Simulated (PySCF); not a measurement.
Gas-phase reaction: C2H2 (acetylene) + 2 CH3 = 2 C2H4

Computed with PySCF and rigid-rotor harmonic-oscillator thermochemistry at 1 bar. Table values come from the NASA 1993 polynomials. † marks an energy on the PBE0/def2-TZVP geometry and frequencies; other levels use their own. MP2 and CCSD(T) freeze the core. 6-31G* has spherical d functions here. Open shells (unrestricted): CH3 (multiplicity 2); the rest are closed-shell singlets. MP2 isn't extrapolated to the basis-set limit; its ΔH°(298 K) is -409.2 kJ in def2-SVP and -410.6 kJ in def2-TZVPP. CCSD(T) isn't extrapolated to the basis-set limit; its ΔH°(298 K) is -414.1 kJ in def2-SVP and -409.2 kJ in def2-TZVPP. The harmonic model lacks anharmonicity and excited electronic states, which grow with temperature; levels with a mode under 35 cm⁻¹ are left out.

ΔH° and ΔS° at 298 K: table -417 kJ, -150 J/K; CCSD(T)/def2-TZVPP† -409 kJ, -152 J/K; HF/6-31G* -299 kJ, -157 J/K; HF/def2-TZVP† -293 kJ, -152 J/K; M06-2X/def2-TZVP† -418 kJ, -152 J/K; MP2/def2-SVP† -409 kJ, -152 J/K.

Task: With the heat capacities included, give log10 K at 500, 600, 1200, 1400, 1800 K for each.

Result: 
| T (K) | table | CCSD(T)/def2-TZVPP† | HF/6-31G* | HF/def2-TZVP† | M06-2X/def2-TZVP† | MP2/def2-SVP† |
|---|---|---|---|---|---|---|
| 500 | 35.5 | 34.6 | 22.8 | 22.5 | 35.5 | 34.6 |
| 600 | 28.2 | 27.4 | 17.4 | 17.3 | 28.1 | 27.4 |
| 1200 | 9.6 | 9.2 | 3.9 | 4.1 | 9.5 | 9.2 |
| 1400 | 7.0 | 6.6 | 2.0 | 2.2 | 6.9 | 6.6 |
| 1800 | 3.5 | 3.1 | -0.6 | -0.3 | 3.4 | 3.1 |
Ten kJ in ΔG° is worth 1.04 decades in K at 500 K and 0.29 at 1800 K. Holding ΔH° and ΔS° at their 298 K values would give 4.3 (table), 4.0 (CCSD(T)/def2-TZVPP†), 0.5 (HF/6-31G*) at 1800 K.
